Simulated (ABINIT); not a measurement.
**Worked example: self-consistent single point of Be3N2 (P1, 5 atoms in the cell) in ABINIT**

Computed with PBEsol, norm-conserving pseudopotentials (PseudoDojo nc-sr-04 PBEsol standard) (plane waves; ABINIT 10.0.3).

This input was run:

```
# Be3N2, PseudoDojo nc-sr-04 PBEsol standard
pp_dirpath "./"
pseudos "Be.upf, N.upf"
acell 5.3248324794 5.3248323775 8.8193896182
rprim
         1.0000000000    0.0000000000    0.0000000000
        -0.5000000096    0.8660253983    0.0000000000
         0.0000000000    0.0000000000    1.0000000000
natom 5
ntypat 2
znucl 4 7
typat 1 1 1 2 2
xred
         0.9982770000    0.9879480000    0.0034780000
         0.6706500000    0.3337580000    0.6507510000
         0.3371750000    0.6710140000    0.3516000000
         0.3238900000    0.6685910000    0.7446760000
         0.6700080000    0.3386890000    0.2494960000
ecut 1197 eV
occopt 1
nband 14
kptopt 1
ngkpt 11 11 6
nshiftk 1
shiftk 0 0 0
nstep 100
toldfe 1.0e-09
prtwf 0
prtden 0
```

Output (repeated stretches shortened):

```
 Symmetries : space group P1 (#  1); Bravais aP (primitive triclinic)

 -outvars: echo values of preprocessed input variables --------
            acell      5.3248324794E+00  5.3248323775E+00  8.8193896182E+00 Bohr
             ecut      4.39889425E+01 Hartree
              ixc     -116133
         kptrlatt       11    0    0      0   11    0      0    0    6
          kptrlen      5.29163377E+01
            natom           5
            nband          14
            ngfft          32      32      54
             nkpt         364
            nstep         100
             nsym           1
           ntypat           2
            rprim      1.0000000000E+00  0.0000000000E+00  0.0000000000E+00
                      -5.0000000960E-01  8.6602539830E-01  0.0000000000E+00
                       0.0000000000E+00  0.0000000000E+00  1.0000000000E+00
          spgroup           1
           toldfe      1.00000000E-09 Hartree
            typat      1  1  1  2  2
             xred      9.9827700000E-01  9.8794800000E-01  3.4780000000E-03
                       6.7065000000E-01  3.3375800000E-01  6.5075100000E-01
                       3.3717500000E-01  6.7101400000E-01  3.5160000000E-01
                       3.2389000000E-01  6.6859100000E-01  7.4467600000E-01
                       6.7000800000E-01  3.3868900000E-01  2.4949600000E-01
            znucl        4.00000    7.00000

== DATASET  1 ==================================================================

 Real(R)+Recip(G) space primitive vectors, cartesian coordinates (Bohr,Bohr^-1):
 R(1)=  5.3248325  0.0000000  0.0000000  G(1)=  0.1877993  0.1084260  0.0000000
 R(2)= -2.6624162  4.6114401  0.0000000  G(2)=  0.0000000  0.2168520  0.0000000
 R(3)=  0.0000000  0.0000000  8.8193896  G(3)=  0.0000000  0.0000000  0.1133865
 Unit cell volume ucvol=  2.1656140E+02 bohr^3
 Angles (23,13,12)=  9.00000000E+01  9.00000000E+01  1.20000001E+02 degrees

 getcut: wavevector=  0.0000  0.0000  0.0000  ngfft=  32  32  54
         ecut(hartree)=     43.989   => boxcut(ratio)=   2.01283

12 -116133 1 -1 1358                          pspcod,pspxc,lmax,lloc,mmax
     nproj     2     2

12 -116133 1 -1 1058                          pspcod,pspxc,lmax,lloc,mmax
     nproj     2     2

   4.86617373E+02                                ecore*ucvol(ha*bohr**3)

_setup2: Arith. and geom. avg. npw (full set) are    3018.084    3018.062

--- !BeginCycle
solver: {iscf: 7, nstep: 100, nline: 4, wfoptalg: 0, }
tolerances: {toldfe: 1.00E-09, }
...

     iter   Etot(hartree)      deltaE(h)  residm     vres2
 ETOT  1  -62.325092139481    -6.233E+01 1.903E-01 5.575E+02
 ETOT  2  -62.402098559674    -7.701E-02 6.607E-02 3.264E+02
 ETOT  3  -62.498445165427    -9.635E-02 1.872E-02 1.499E+00
 ETOT  4  -62.498879734439    -4.346E-04 1.163E-02 1.702E-02
 ETOT  5  -62.498881473125    -1.739E-06 2.702E-03 1.303E-03
 ETOT  6  -62.498881575443    -1.023E-07 2.823E-03 5.221E-05
 ETOT  7  -62.498881577471    -2.028E-09 8.676E-04 1.566E-05
 ETOT  8  -62.498881580132    -2.661E-09 1.590E-03 1.343E-06
 ETOT  9  -62.498881580283    -1.510E-10 5.321E-04 1.227E-08
 ETOT 10  -62.498881580284    -1.037E-12 5.666E-04 3.382E-10

 At SCF step   10, etot is converged :
  for the second time, diff in etot=  1.037E-12 < toldfe=  1.000E-09

 Cartesian components of stress tensor (hartree/bohr^3)
  sigma(1 1)=  9.11339133E-05  sigma(3 2)= -1.18955690E-05
  sigma(2 2)=  1.04749671E-04  sigma(3 1)= -5.44796807E-05
  sigma(3 3)=  1.08278553E-04  sigma(2 1)= -5.29525107E-05

 ----iterations are completed or convergence reached----

 reduced coordinates (array xred) for    5 atoms
       0.998277000000      0.987948000000      0.003478000000
       0.670650000000      0.333758000000      0.650751000000
       0.337175000000      0.671014000000      0.351600000000
       0.323890000000      0.668591000000      0.744676000000
       0.670008000000      0.338689000000      0.249496000000
 cartesian forces (eV/Angstrom) at end:
    1      0.05422511617643    -0.00951337983333    -0.06188261406703
    2     -0.46218709257385     0.01278932674120    -0.00320392201310
    3     -0.07430153902010    -0.04702722595448    -0.00892087150171
    4      0.50649052338830     0.06570489612895     0.00600848574004
    5     -0.02422700797078    -0.02195361708233     0.06799892184180
 frms,max,avg= 1.8166665E-01 5.0649052E-01   2.105E-05  1.324E-04 -9.366E-06 e/A
 length scales=  5.324832479400  5.324832377500  8.819389618200 bohr
              =  2.817779987658  2.817779933735  4.667019979627 angstroms
 Fermi (or HOMO) energy (hartree) =   0.25155   Average Vxc (hartree)=  -0.45281
 Eigenvalues (hartree) for nkpt= 364  k points:
 kpt#   1, nband= 14, wtk=  0.00138, kpt=  0.0000  0.0000  0.0000 (reduced coord)
  -3.39785   -3.32746   -3.32422   -0.37576   -0.28014   -0.05279    0.19406    0.20057
   0.23728    0.23947    0.24966    0.48353    0.51286    0.55757
 prteigrs : prtvol=0 or 1, do not print more k-points.

--- !EnergyTerms
comment             : Components of total free energy in Hartree
kinetic             :  4.05446493652226E+01
hartree             :  9.17885576621693E+00
xc                  : -1.33879354964097E+01
Ewald energy        : -3.85431610391400E+01
psp_core            :  2.24701805182973E+00
local_psp           : -2.99037548268400E+01
non_local_psp       : -3.26345534011635E+01
total_energy        : -6.24988815802838E+01
total_energy_eV     : -1.70068105750179E+03
band_energy         : -1.99381423525706E+01
...

-Cartesian components of stress tensor (GPa)         [Pressure= -2.9829E+00 GPa]
- sigma(1 1)=  2.68125185E+00  sigma(3 2)= -3.49979664E-01
- sigma(2 2)=  3.08184122E+00  sigma(3 1)= -1.60284728E+00
- sigma(3 3)=  3.18566448E+00  sigma(2 1)= -1.55791639E+00

 Calculation completed.
```

The run converged in 10 iterations.

The starting cell comes from a database of computed structures (which also holds hypothetical and non-ambient phases and stackings), without a prior relaxation at this level. Its atoms were displaced at random from the sites of space group no. 164.

Cost on one core of a shared machine: roughly 6 min.
